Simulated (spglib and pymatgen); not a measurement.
Film: RbH3O2, Cmc2₁ (No. 36), a = 4.2210 Å, b = 10.8746 Å, c = 5.9398 Å, α = β = γ = 90.00°.

Substrate: Cu, Fm-3m (No. 225), a = b = c = 3.5774 Å, α = β = γ = 90.00°; face (111).

Question: Find a small coincidence cell for low-index faces of RbH3O2 on Cu (111), and its misfit.

Answer: One answer among several that fit: lattice matching after Zur and McGill, cells up to 250 Å², about 3 % in length and 1 % in angle, strain as put on the film; geometry alone, chemistry at the interface ignored.

```csv
film face,film meshes,substrate meshes,area (Å²),side 1 (Å),side 2 (Å),angle (°),strain 1 (%),strain 2 (%)
(100),3,35,194.0,12.65,15.80,76.1,+2.1,-1.9
(010),8,35,194.0,11.59,17.71,70.9,-2.4,-1.1
(001),7,29,160.7,11.59,14.08,79.8,-2.3,+2.3
(110),none,–,–,–,–,–,–,–
```

Cu: Structure: Materials Project mp-30, relaxed with DFT.

Coordinates from mp-28264 of the Materials Project (computed, not measured). Worked out with spglib and pymatgen to 0.01 Å.
